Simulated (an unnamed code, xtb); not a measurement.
One start relaxed at several levels (xtb for GFN2-xTB, else the unnamed code in def2-TZVP with def2 ECPs; the unnamed code runs restricted): [ZrCl2(CH3)]+, start shape: trigonal planar.

```xyz
7

Zr    -1.0462     0.6373    -0.1366
Cl    -1.1978     2.7500    -2.0758
Cl    -3.3321     0.0095     1.4844
C      1.1624    -0.7081     0.1518
H      1.1537    -1.5693    -0.5164
H      2.0118    -0.0695    -0.0906
H      1.2481    -1.0500     1.1832
```
Charge +1, spin multiplicity 1.

The start has about Cs symmetry, which a relaxation tends to keep; saddle points are then followed down their imaginary modes, and whether a run stops on one can hang on numerical noise. Bonds are judged by distance (1.2 times the sum of covalent radii, 1.32 for bridging hydrogen, 1.5 where pieces are held stiffly; atoms across a flat four-ring of two O, N, S or halogen bridges, and doubly bridged s-block atoms, are not joined).

```tsv
level	first stationary point	lowering from it (kcal/mol)	final structure	point group	Cl–Zr bonds (Å)	C–Zr bonds (Å)	C–H bonds (Å)	lowest mode (cm⁻¹)	rough cost (core-s, shared machine)
GFN2-xTB	minimum	0.0	same bonds, pyramidal, angles summing to 293°	Cs	2.252	2.208	1.108 to 1.114	95	-
B3LYP (VWN5)-D3(BJ)	first-order saddle, 88i cm⁻¹	0.6	(withheld)	Cs	(withheld)	(withheld)	(withheld)	(withheld)	800
```

Problem. Estimate the withheld B3LYP (VWN5)-D3(BJ) entries.

Solution. 
- B3LYP (VWN5)-D3(BJ), final structure: same bonds, pyramidal, angles summing to 315°
- B3LYP (VWN5)-D3(BJ), Cl–Zr bonds (Å): 2.274
- B3LYP (VWN5)-D3(BJ), C–Zr bonds (Å): 2.138
- B3LYP (VWN5)-D3(BJ), C–H bonds (Å): 1.094 to 1.099
- B3LYP (VWN5)-D3(BJ), lowest mode (cm⁻¹): 107
